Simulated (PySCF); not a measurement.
Gas-phase reaction: 3 GeF₄ + GeCl₂ = 4 GeF₃ + 2 Cl

Computed with PySCF and rigid-rotor harmonic-oscillator thermochemistry at 1 bar. † marks an energy on the PBE0/def2-TZVP geometry and frequencies. MP2 freezes the core. Open shells (unrestricted): GeF₃ (multiplicity 2), Cl (multiplicity 2, electronic degeneracy 6); the rest are closed-shell singlets. Spin-orbit splitting is ignored; it lowers the true energy and changes the entropy of Cl. B3LYP is the form with VWN-RPA correlation. Ge: all electrons, no relativistic terms. GeF₃: computed as isolated molecules; such fragments, hydroxides, amides, oligomers or adducts are transient or little studied in the gas. MP2 isn't extrapolated to the basis-set limit; its ΔH°(298 K) is 1008.1 kJ in def2-SVP and 1063.5 kJ in def2-TZVPP. The harmonic model lacks anharmonicity and excited electronic states, which grow with temperature; levels with a mode under 35 cm⁻¹ are left out.

ΔH° and ΔS° at 298 K: B3LYP/def2-TZVP† 949 kJ, 331 J/K; HF/def2-TZVP† 785 kJ, 331 J/K; MP2/def2-SVP† 1008 kJ, 331 J/K; MP2/def2-TZVPP† 1064 kJ, 331 J/K.

**Question.** With the heat capacities included, give log10 K (1 bar) at 800, 1000, 1600, 2000, 2500 K from B3LYP/def2-TZVP†, HF/def2-TZVP†, MP2/def2-SVP†, MP2/def2-TZVPP†.

**Answer.** 
| T (K) | B3LYP/def2-TZVP† | HF/def2-TZVP† | MP2/def2-SVP† | MP2/def2-TZVPP† |
|---|---|---|---|---|
| 800 | -44.6 | -34.0 | -48.5 | -52.1 |
| 1000 | -32.3 | -23.7 | -35.4 | -38.3 |
| 1600 | -13.7 | -8.4 | -15.7 | -17.5 |
| 2000 | -7.6 | -3.3 | -9.1 | -10.6 |
| 2500 | -2.7 | 0.7 | -3.9 | -5.1 |
